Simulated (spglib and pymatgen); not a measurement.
## Nd2Ta2Cl2O7 in C2/m

Space group C2/m (No. 12); a = 15.561 Å, b = 3.955 Å, c = 6.953 Å, α = 90.00°, β = 113.81°, γ = 90.00°

| atom | site | symmetry | x | y | z |
|---|---|---|---|---|---|
| Nd | 4i | m | 0.1926 | 0.5000 | 0.1645 |
| Ta | 4i | m | 0.0348 | 0.0000 | 0.7992 |
| Cl | 4i | m | 0.3212 | 0.0000 | 0.4345 |
| O | 4i | m | 0.4545 | 0.0000 | 0.1631 |
| O | 4i | m | 0.0812 | 0.0000 | 0.1531 |
| O | 2c | 2/m | 0.5000 | 0.5000 | 0.5000 |
| O | 4i | m | 0.3252 | 0.5000 | 0.0690 |

Problem. Expand the sites to the full conventional cell.

Solution. 26 atoms, in fractional coordinates:

```tsv
atom	x	y	z
Nd	0.1926	0.5000	0.1645
Nd	0.3074	0.0000	0.8355
Nd	0.6926	0.0000	0.1645
Nd	0.8074	0.5000	0.8355
Ta	0.0348	0.0000	0.7992
Ta	0.4652	0.5000	0.2008
Ta	0.5348	0.5000	0.7992
Ta	0.9652	0.0000	0.2008
Cl	0.1788	0.5000	0.5655
Cl	0.3212	0.0000	0.4345
Cl	0.6788	0.0000	0.5655
Cl	0.8212	0.5000	0.4345
O	0.0455	0.5000	0.8369
O	0.4545	0.0000	0.1631
O	0.5455	0.0000	0.8369
O	0.9545	0.5000	0.1631
O	0.0812	0.0000	0.1531
O	0.4188	0.5000	0.8469
O	0.5812	0.5000	0.1531
O	0.9188	0.0000	0.8469
O	0.0000	0.0000	0.5000
O	0.5000	0.5000	0.5000
O	0.1748	0.0000	0.9310
O	0.3252	0.5000	0.0690
O	0.6748	0.5000	0.9310
O	0.8252	0.0000	0.0690
```

Structure: Materials Project mp-559243, relaxed with DFT. Analysis: spglib and pymatgen, 0.01 Å.
